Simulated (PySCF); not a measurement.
Gas-phase reaction: 3 HSiNH2 + 3 SiH4 ⇌ 2 trisilylamine + NH3

Method: PySCF energies plus ideal-gas RRHO corrections (1 bar). † marks an energy on the PBE0/def2-TZVP geometry and frequencies; other levels use their own. All species are closed-shell singlets. HSiNH2: computed as isolated molecules; such fragments, hydroxides, amides, oligomers or adducts are transient or little studied in the gas.

PBE/def2-SVP gives ΔH°(298 K) = -520 kJ.

Question: What do PBE0/def2-SVP†, r2SCAN/def2-TZVP†, LDA/def2-TZVP† give?

Answer: PBE0/def2-SVP†: -573 kJ; r2SCAN/def2-TZVP†: -650 kJ; LDA/def2-TZVP†: -649 kJ. For scale, ΔH°(298 K) is -520 kJ at this level, -611 kJ at ωB97M-V/def2-TZVP†, and runs from -672 to -484 kJ over the 17 levels computed († marks an energy on the PBE0/def2-TZVP geometry).
